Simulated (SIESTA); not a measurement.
**Input and output of a self-consistent single point for Li₂MgZrO₄ (P1, 8 atoms in the cell) (SIESTA)**

Method of the run: LDA PW92, numerical atomic orbitals DZP, PseudoDojo LDA standard norm-conserving potentials (rewritten from UPF to PSML) in SIESTA.

Input as run:

```
# files in the folder: Li.psml Mg.psml Zr.psml O.psml (PseudoDojo LDA standard)
SystemName  Li2MgZrO4
SystemLabel li2mgzro4

NumberOfAtoms                8
NumberOfSpecies              4
%block ChemicalSpeciesLabel
  1 3 Li
  2 12 Mg
  3 40 Zr
  4 8 O
%endblock ChemicalSpeciesLabel
LatticeConstant              1.0 Bohr
%block LatticeVectors
    -4.027355971    4.027355971    8.544273840
     4.027355971   -4.027355971    8.544273840
     4.027355971    4.027355971   -8.544273840
%endblock LatticeVectors
AtomicCoordinatesFormat      Bohr
%block AtomicCoordinatesAndAtomicSpecies
    -0.036769760    0.073869763    8.559568090  1
    -0.019556841    3.963610981    4.202125140  1
     3.974750647    0.044792253    4.242539556  2
     0.019440047    0.036137465   -0.079094343  3
     0.038296128   -0.040793089   13.144809925  4
    -0.041856311   -0.036387161    3.910808124  4
     4.063207494   -0.043302131    0.331534914  4
     4.084552480    0.029431917    8.409086340  4
%endblock AtomicCoordinatesAndAtomicSpecies

XC.functional                LDA
XC.authors                   PW92
PAO.BasisSize                DZP
PAO.EnergyShift              0.01 Ry
PAO.Polarization.NonPerturbative true
MeshCutoff                   400 Ry
%block kgrid.MonkhorstPack
    4   0   0  0.0
    0   4   0  0.0
    0   0   5  0.0
%endblock kgrid.MonkhorstPack
OccupationFunction           FD
ElectronicTemperature        0.05 eV

MaxSCFIterations             150
SCF.Mixer.Method             Pulay
SCF.Mixer.Weight             0.1
SCF.Mixer.History            6
SCF.DM.Tolerance             1.0E-05
Diag.ParallelOverK           true
WriteForces                  true
Charge.Mulliken              end
```

Log, with long lists cut:

```
reinit: Reading from file input.fdf

reinit: System Name: Li2MgZrO4
reinit: System Label: li2mgzro4

coor:   Atomic-coordinates input format  =     Cartesian coordinates
coor:                                            (in Bohr units)

siesta: Atomic coordinates (Bohr) and species
siesta:     -0.03677   0.07387   8.55957  1        1
siesta:     -0.01956   3.96361   4.20213  1        2
siesta:      3.97475   0.04479   4.24254  2        3
siesta:      0.01944   0.03614  -0.07909  3        4
siesta:      0.03830  -0.04079  13.14481  4        5
siesta:     -0.04186  -0.03639   3.91081  4        6
siesta:      4.06321  -0.04330   0.33153  4        7
siesta:      4.08455   0.02943   8.40909  4        8

siesta: System type = bulk

initatomlists: Number of atoms, orbitals, and projectors:      8    92    94

siesta: ******************** Simulation parameters ****************************
redata: Spin configuration                          = none
redata: Time-Reversal Symmetry                      = T
redata: Number of Atomic Species                    =        4
redata: Mesh Cutoff                                 =   400.0000 Ry
redata: Net charge of the system                    =     0.0000 |e|
redata: Min. number of SCF Iter                     =        0
redata: Max. number of SCF Iter                     =      150
redata: SCF convergence failure will abort job
redata: SCF mix quantity                            = Hamiltonian
redata: Mix DM or H after convergence               =   F
redata: Recompute H after scf cycle                 =   F
redata: Mix DM in first SCF step                    =   T
redata: No kicks to SCF
redata: DM Mixing Weight for Kicks                  =     0.5000
redata: Require Harris convergence for SCF          =   F
redata: Harris energy tolerance for SCF             =     0.000100 eV
redata: Require DM convergence for SCF              =   T
   [... lines left out ...]
diag: Parallel distribution                         =     1 x     1
diag: Used triangular part                          = Lower
diag: Absolute tolerance                            =  0.100E-15
diag: Orthogonalization factor                      =  0.100E-05
diag: Memory factor                                 =  1.0000

superc: Internal auxiliary supercell:     7 x     7 x     7  =     343
superc: Number of atoms, orbitals, and projectors:   2744  31556  32242

                        Single-point calculation

superc: Internal auxiliary supercell:     7 x     7 x     7  =     343
superc: Number of atoms, orbitals, and projectors:   2744  31556  32242

outcell: Unit cell vectors (Ang):
       -2.131185    2.131185    4.521435
        2.131185   -2.131185    4.521435
        2.131185    2.131185   -4.521435

outcell: Cell vector modules (Ang)   :    5.433900    5.433900    5.433900
outcell: Cell angles (23,13,12) (deg):    133.8169    133.8169     67.3742
outcell: Cell volume (Ang**3)        :     82.1445
new_DM -- step:     1
Initializing Density Matrix...

Attempting to read DM from file... Failed...
DM filled with atomic data:

InitMesh: MESH = 60 x 60 x 54 = 194400
InitMesh: Mesh cutoff (required, used) =   400.000   497.642 Ry

stepf: Fermi-Dirac step function
        iscf     Eharris(eV)        E_KS(eV)     FreeEng(eV)     dDmax    Ef(eV) dHmax(eV)
   scf:    1    -5151.868032    -5179.188158    -5179.188158  1.578562 -8.719111  9.714135
   scf:    2    -5185.930709    -5182.760915    -5182.760915  0.058168 -7.393429  7.491582
   scf:    3    -5187.008143    -5186.593205    -5186.593205  0.151253 -7.384782  3.126998
   scf:    4    -5186.527417    -5186.644865    -5186.644865  0.034496 -7.522680  2.756548
   scf:    5    -5186.762729    -5186.749123    -5186.749123  0.045725 -6.980477  0.649756
   scf:    6    -5186.738246    -5186.745683    -5186.745683  0.006864 -7.296280  0.475928
   [... 5 lines left out ...]
   scf:   12    -5186.760653    -5186.760653    -5186.760653  0.000074 -7.292302  0.000794
   scf:   13    -5186.760654    -5186.760653    -5186.760653  0.000132 -7.292078  0.000583
   scf:   14    -5186.760653    -5186.760653    -5186.760653  0.000012 -7.292084  0.000473
   scf:   15    -5186.760653    -5186.760653    -5186.760653  0.000016 -7.292168  0.000208
   scf:   16    -5186.760653    -5186.760653    -5186.760653  0.000001 -7.292200  0.000156
SCF Convergence by DM+H criterion
max |DM_out - DM_in|         :     0.0000007901
max |H_out - H_in|      (eV) :     0.0001560631
SCF cycle converged after 16 iterations

Using DM_out to compute the final energy and forces

siesta: E_KS(eV) =            -5186.7607

siesta: E_KS - E_eggbox =     -5186.7607

siesta: Atomic forces (eV/Ang):
     1    0.071524   -0.055887    0.066250
     2   -0.033862    0.112828   -0.145059
     3    0.213214   -0.250033    0.053671
     4   -0.026509   -0.041598    0.997289
     5   -0.171165    0.161482   -0.056515
     6    0.254404    0.139744    0.021156
     7   -0.212947    0.129724   -0.408542
     8   -0.090637   -0.197493   -0.529108
   Tot    0.004021   -0.001232   -0.000857
   Max    0.997289
   Res    0.278009    sqrt( Sum f_i^2 / 3N )
   Max    0.997289    constrained

Stress tensor Voigt[x,y,z,yz,xz,xy] (kbar):      117.81      100.45       73.80       -1.79       -4.51        0.34
(Free)E + p*V (eV/cell)    -5191.7520
Target enthalpy (eV/cell)    -5186.7607

siesta: Program's energy decomposition (eV):
siesta: Ebs     =     -1438.156274
siesta: Eions   =      7058.739309
siesta: Ena     =       949.983414
siesta: Ekin    =      2796.286330
siesta: Enl     =      -884.852163
siesta: Eso     =         0.000000
siesta: Edftu   =         0.000000
siesta: DEna    =        28.125150
siesta: DUscf   =         2.891797
siesta: DUext   =         0.000000
siesta: Ex      =      -920.393372
siesta: Ec      =      -100.062499
siesta: Exc     =     -1020.455871
siesta: Eharris =     -5186.760653
siesta: Etot    =     -5186.760653
siesta: FreeEng =     -5186.760653

siesta: Atomic forces (eV/Ang):
siesta:      1    0.071524   -0.055887    0.066250
siesta:      2   -0.033862    0.112828   -0.145059
siesta:      3    0.213214   -0.250033    0.053671
siesta:      4   -0.026509   -0.041598    0.997289
siesta:      5   -0.171165    0.161482   -0.056515
siesta:      6    0.254404    0.139744    0.021156
siesta:      7   -0.212947    0.129724   -0.408542
siesta:      8   -0.090637   -0.197493   -0.529108
siesta: ----------------------------------------
   [... lines left out ...]
siesta: Cell volume =         82.144518 Ang**3
siesta:         -97.35347817        -79.67025929  kBar
   [... lines left out ...]
               5px     4dxy    4dyz    4dz2    4dxz    4dx2-y2 4dxy    4dyz
               4dz2    4dxz    4dx2-y2
   4 10.667   1.863   0.256   0.107   1.940   1.937   1.940   0.182   0.218
              0.190   0.346   0.344   0.459   0.328   0.433  -0.029   0.000

              0.082   0.008   0.063

Species: O
Atom  Qatom  Qorb
               2s      2s      2py     2pz     2px     2py     2pz     2px
               3dxy    3dyz    3dz2    3dxz    3dx2-y2
   5  6.698   1.701   0.034   1.943   1.761   1.810  -0.285  -0.128  -0.184
              0.008   0.011   0.009   0.009   0.009
   6  6.704   1.692   0.039   1.832   1.768   1.951  -0.194  -0.143  -0.285
              0.008   0.007   0.010   0.009   0.009
   7  6.698   1.692   0.035   1.827   1.940   1.759  -0.191  -0.259  -0.150
              0.007   0.005   0.011   0.011   0.012
   8  6.666   1.682   0.042   1.754   1.884   1.810  -0.142  -0.226  -0.181
              0.007   0.009   0.011   0.004   0.011

mulliken: Qtot =       52.000

Mulliken Atomic Populations:
Atom #   charge [q] valence [e]  Species
     1     0.139176    2.860824  Li
     2     0.161769    2.838231  Li
     3     1.132659    8.867341  Mg
     4     1.332564   10.667436  Zr
     5    -0.697894    6.697894  O
     6    -0.703701    6.703701  O
     7    -0.698477    6.698477  O
     8    -0.666095    6.666095  O
 Total    -0.000000
```

The run converged in 16 iterations.

The starting cell comes from a database of computed structures (which also holds hypothetical and non-ambient phases and stackings), without a prior relaxation at this level. Its atoms were displaced at random from the sites of space group no. 119. Values carry the incompleteness of an atom-centred basis. With a pressure of about -10 GPa the cell is away from its equilibrium volume at this level.

Cost on one core of a shared machine: roughly 50 s.
